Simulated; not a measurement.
Isomers of C5H6O, B3LYP-D3(BJ)/def2-TZVP minima from an xTB search, which can miss the lowest.
Isomer 1, SMILES O=C1C=CCC1 (charge 0, multiplicity 1):
```xyz
12

O      2.358    -0.760     0.512
C      1.262    -0.323     0.248
C      0.934     1.042    -0.215
C     -0.381     1.162    -0.407
C     -1.143    -0.100    -0.103
C     -0.058    -1.096     0.335
H      1.687     1.802    -0.364
H     -0.880     2.062    -0.745
H     -1.696    -0.438    -0.983
H     -1.891     0.078     0.675
H      0.001    -1.974    -0.308
H     -0.193    -1.455     1.356
```
Isomer 2, SMILES Cc1ccco1 (charge 0, multiplicity 1):
```xyz
12

C     -1.9021     0.1843    -0.0691
C     -0.4279     0.0458    -0.0164
C      0.4096    -0.9998     0.2068
C      1.7450    -0.4854     0.1266
C      1.6239     0.8360    -0.1395
O      0.3063     1.1790    -0.2304
H     -2.2618     0.8908     0.6830
H     -2.2324     0.5455    -1.0462
H     -2.3698    -0.7817     0.1159
H      0.1139    -2.0163     0.4049
H      2.6647    -1.0313     0.2513
H      2.3305     1.6330    -0.2868
```

Correlated levels freeze the cores. MP2 and its Hartree–Fock in cc-pVQZ are density fitted.

Run with an electronic-structure code.

The energy of isomer 2 above isomer 1 is E(isomer 2) − E(isomer 1). Total energies (hartree):

```tsv
level	isomer 2	isomer 1
HF/cc-pVTZ	-267.7632370	-267.7782123
MP2/cc-pVTZ	-268.8062594	-268.8077140
HF/cc-pVQZ	-267.7808915	-267.7961330
MP2/cc-pVQZ	-268.8920512	-268.8937073
CCSD(T)/cc-pVTZ	-268.8821429	-268.8883136
```

Task: Work out the energy of isomer 2 above isomer 1 at the basis-set limit: extrapolate the MP2 correlation part as X⁻³, take Hartree–Fock from the larger set, and add the CCSD(T) − MP2 difference of cc-pVTZ.

Result: 
1. Differences (1 hartree = 627.509 kcal/mol): HF/cc-pVTZ 9.397; MP2/cc-pVTZ 0.913; HF/cc-pVQZ 9.564; MP2/cc-pVQZ 1.039; CCSD(T)/cc-pVTZ 3.872.
2. Correlation parts, MP2 less HF: -8.484 in cc-pVTZ (X = 3), -8.525 in cc-pVQZ (X = 4).
3. Limit (4³·(-8.525) − 3³·(-8.484))/(4³ − 3³) = -8.555; with HF/cc-pVQZ it gives 1.010.
4. CCSD(T) less MP2 in cc-pVTZ: 2.959.
Result: 3.97 kcal/mol, against 0.91 at MP2/cc-pVTZ. It is an estimate of this method's limit, not of the exact value.
